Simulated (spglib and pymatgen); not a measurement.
Space group P6₃/mmc (No. 194); a = 2.8417 Å, b = 2.8417 Å, c = 9.7468 Å, α = 90.00°, β = 90.00°, γ = 120.00°

| atom | site | symmetry | x | y | z |
|---|---|---|---|---|---|
| Be | 4f | 3m. | 0.3333 | 0.6667 | 0.0785 |
| Be | 2b | -6m2 | 0.0000 | 0.0000 | 0.2500 |
| N | 2a | -3m. | 0.0000 | 0.0000 | 0.0000 |
| N | 2c | -6m2 | 0.3333 | 0.6667 | 0.2500 |

**Question.** What layers does a cut along (110) meet, and what is the surface unit cell?

**Answer.** Surface mesh 4.922 Å × 9.747 Å, angle 90.0°, area 47.97 Å². The stacking repeats (up to a lateral shift) every 1.421 Å. Layers (atoms within 0.1 Å grouped), per mesh:

```json
[
 {"layer": "1", "height (Å)": "0.00", "atoms": "Be6 N4", "formal charge": "0", "gap to next (Å)": "1.42"}
]
```

With formal charges Be +2, N -3: every layer is neutral, Tasker type I (non-polar).

Structure: Materials Project mp-6977, relaxed with DFT. Worked out with spglib and pymatgen to 0.01 Å.
